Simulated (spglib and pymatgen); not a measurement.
# PrZn structure problem

An unreduced description of a crystal follows.

```yaml
crystal:
  lattice:
    - [3.70290, 3.70290, 0.00000]
    - [0.00000, 3.70290, 0.00000]
    - [3.70290, 0.00000, 3.70290]
  atoms:
    - { symbol: Pr, position: [0.41024, 0.15797, 0.38113] }
    - { symbol: Zn, position: [0.41024, 0.65797, 0.88113] }
```

Q: Find the space group, the conventional cell and the occupied Wyckoff positions.

A: Cubic, point group m-3m, Pearson symbol cP2, CsCl type structure; the primitive cell holds 2 atoms. Sites, in one of the equivalent choices of origin:

Space group Pm-3m (No. 221); a = b = c = 3.703 Å, α = β = γ = 90.00°

```json
[
 {"atom": "Pr", "site": "1a", "symmetry": "m-3m", "x": "0.0000", "y": "0.0000", "z": "0.0000"},
 {"atom": "Zn", "site": "1b", "symmetry": "m-3m", "x": "0.5000", "y": "0.5000", "z": "0.5000"}
]
```

The structure is the DFT-relaxed one (GGA, GGA+U or r2SCAN) of Materials Project entry mp-460. (spglib and pymatgen; tolerance 0.01 Å.)
